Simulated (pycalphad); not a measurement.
Computed with pycalphad from the COST 507 light-alloy database (1999), at 1 atm. No gas phase is included, though pure Zn would boil below 1027 °C. The database dates from 1999; later assessments differ in places, in temperatures and in the compounds included. Phase fractions are per mole of atoms. Kinetics are ignored, which matters at the lower temperatures.

Give the equilibrium state of Cr-6.59Zn (at.%) at 1027 °C.

bcc, fraction 0.927, with <0.01 Zn at.%; liquid, fraction 0.073, with 90.7 Zn at.%.

Give the equilibrium state of Cr-6.59Zn (at.%) at 77 °C.


```
T = 350.00 K, P = 101325 Pa, N = 1 mol of atoms
G = -8809 J/mol, H = 1203 J/mol, S = 28.61 J/(mol K)  (SER reference)
chemical potentials (J/mol): Cr -8342, Zn -15433
phase             fraction      x(Cr)      x(Zn)
BCC_A2              0.9291     1.0000   2.56e-05
CRZN13              0.0709     0.0714     0.9286
```

Database names, with the compositions (at.%) that they take in these runs: CRZN13: Zn 93 Cr 7. BCC_A2 is bcc.
